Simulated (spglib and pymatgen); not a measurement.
Sb3RhPb4O13 structure problem

Space group R3m, hexagonal axes (No. 160); a = b = 7.5776 Å, c = 18.2149 Å, α = β = 90.00°, γ = 120.00°

```csv
atom,site,symmetry,x,y,z
Sb,9b,.m,0.0006,0.5003,0.0000
Rh,3a,3m,0.0000,0.0000,0.4995
Pb,3a,3m,0.0000,0.0000,0.9986
Pb,9b,.m,0.3376,0.1688,0.1674
O,9b,.m,0.1969,0.3938,0.2257
O,9b,.m,0.4030,0.2015,0.0236
O,9b,.m,0.0647,0.5324,0.1070
O,9b,.m,0.2613,0.1306,0.3104
O,3a,3m,0.0000,0.0000,0.1243
```

Problem. Which reflections appear in the electron diffraction pattern down [110]?

Solution. one of each Friedel pair, out to 0.66 1/Å (kinematic intensities, thin crystal, no double diffraction; above 0.5 % of the strongest):

| hkl | g (1/Å) | d (Å) | I (%) |
|---|---|---|---|
| 2 -2 -2 | 0.324 | 3.087 | 100 |
| 006 | 0.329 | 3.036 | 99 |
| 2 -2 4 | 0.376 | 2.662 | 44 |
| 2 -2 -5 | 0.410 | 2.438 | 2.3 |
| 1 -1 -7 | 0.413 | 2.419 | 2.4 |
| 3 -3 0 | 0.457 | 2.187 | 1.0 |
| 1 -1 8 | 0.465 | 2.151 | 1.0 |
| 3 -3 3 | 0.486 | 2.058 | 1.7 |
| 3 -3 -3 | 0.486 | 2.058 | 1.0 |
| 2 -2 7 | 0.490 | 2.039 | 1.5 |
| 009 | 0.494 | 2.024 | 1.6 |
| 2 -2 -8 | 0.535 | 1.871 | 67 |
| 4 -4 2 | 0.619 | 1.615 | 37 |
| 2 -2 10 | 0.628 | 1.593 | 35 |
| 4 -4 -4 | 0.648 | 1.543 | 25 |
| 0 0 12 | 0.659 | 1.518 | 26 |

The structure is the DFT-relaxed one (GGA, GGA+U or r2SCAN) of Materials Project entry mp-1219543. Worked out with spglib and pymatgen to 0.01 Å.
